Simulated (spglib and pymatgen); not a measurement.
Total pair distribution g(r) of the ideal crystal, all pairs weighted alike, broadened by a Gaussian of σ = 0.08 Å:

```
r (Å)  g(r)
-----  ----
2.8    0.00
2.9    0.03
3.0    0.84
3.1    5.37
3.2    7.19
3.3    2.03
3.4    0.14
3.5    0.59
3.6    3.29
3.7    3.86
3.8    0.95
3.9    0.05
4.0    0.00
4.1    0.00
4.2    0.00
4.3    0.00
4.4    0.00
4.5    0.00
4.6    0.00
4.7    0.00
4.8    0.00
4.9    0.01
5.0    0.36
5.1    2.69
5.2    4.21
5.3    1.38
5.4    0.10
5.5    0.00
5.6    0.00
5.7    0.00
5.8    0.02
5.9    0.61
6.0    4.17
```

Task: To which candidate does the pair distribution belong?
A. Mg2Si, Fm-3m (No. 225), a = b = c = 6.3396 Å, α = β = γ = 90.00°
B. MgSe, Fm-3m (No. 225), a = b = c = 5.4675 Å, α = β = γ = 90.00°
C. GdMg3, Fm-3m (No. 225), a = b = c = 7.3274 Å, α = β = γ = 90.00°
D. Gd2O3, P-3m1 (No. 164), a = b = 3.7285 Å, c = 5.8941 Å, α = β = 90.00°, γ = 120.00°

Result: C, GdMg3, Fm-3m (No. 225), a = b = c = 7.3274 Å, α = β = γ = 90.00°

Other candidates: Mg2Si, DFT-relaxed, Materials Project mp-1367; MgSe, DFT-relaxed, Materials Project mp-10760; Gd2O3, DFT-relaxed, Materials Project mp-20470.

The structure is the DFT-relaxed one (GGA, GGA+U or r2SCAN) of Materials Project entry mp-20534. Analysis: spglib and pymatgen, 0.01 Å.
